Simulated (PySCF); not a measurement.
Gas-phase reaction: 2 InHCl2 + 2 H + Cl2 + 2 NH ⇌ 2 InCl3.NH3

Computed with PySCF and rigid-rotor harmonic-oscillator thermochemistry at 1 bar. † marks an energy on the PBE0/def2-TZVP geometry and frequencies; other levels use their own. Open shells (unrestricted): H (multiplicity 2), NH (multiplicity 3); the rest are closed-shell singlets. B3LYP is the form with VWN-RPA correlation. In: scalar-relativistic def2 core potential, no spin-orbit coupling. Adducts (InCl3.NH3) have no counterpoise correction, and HF, PBE, BLYP, B3LYP and PBE0 lack dispersion. InHCl2, InCl3.NH3: computed as isolated molecules; such fragments, hydroxides, amides, oligomers or adducts are transient or little studied in the gas. The harmonic model lacks anharmonicity and excited electronic states, which grow with temperature; levels with a mode under 35 cm⁻¹ are left out. Soft modes under 120 cm⁻¹ make the harmonic entropy rough for InHCl2, InCl3.NH3.

| level | ΔE electronic, kJ | ΔH°(298 K), kJ | ΔS°(298 K), J/K | ΔG°(2500 K), kJ |
|---|---|---|---|---|
| B3LYP/def2-TZVP† | -1859 | -1742 | -625 | -165 |
| HF/def2-TZVP† | -1497 | -1379 | -625 | 197 |
| PBE/def2-SVP | -1940 | -1826 | -627 | -248 |
| r2SCAN/def2-TZVP† | -1905 | -1787 | -625 | -211 |
| ωB97X-V/def2-TZVP† | -1936 | -1819 | -625 | -243 |
ΔH° is lowest at PBE/def2-SVP and highest at HF/def2-TZVP†. No reference value is set beside these.
